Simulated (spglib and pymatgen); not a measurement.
**YPd in Cmcm**

Space group Cmcm (No. 63); a = 3.7351 Å, b = 10.5073 Å, c = 4.5550 Å, α = 90.00°, β = 90.00°, γ = 90.00°

```csv
atom,site,symmetry,x,y,z
Y,4c,m2m,0.0000,0.1370,0.7500
Pd,4c,m2m,0.0000,0.5852,0.2500
```

Problem. Do the factor-group analysis of the Γ-point phonons.

Solution. Point group mmm, 4 atoms in the primitive cell, 12 modes. Γ = 2Ag + 2B1g + 2B3g + 2B1u + 2B2u + 2B3u. Acoustic: B1u + B2u + B3u. IR active: B1u + B2u + B3u. Raman active: 2Ag + 2B1g + 2B3g. Silent: none. (Labels as in phonopy's character tables, standard setting.)

The structure is the DFT-relaxed one (GGA, GGA+U or r2SCAN) of Materials Project entry mp-1066136. Worked out with spglib and pymatgen to 0.01 Å.
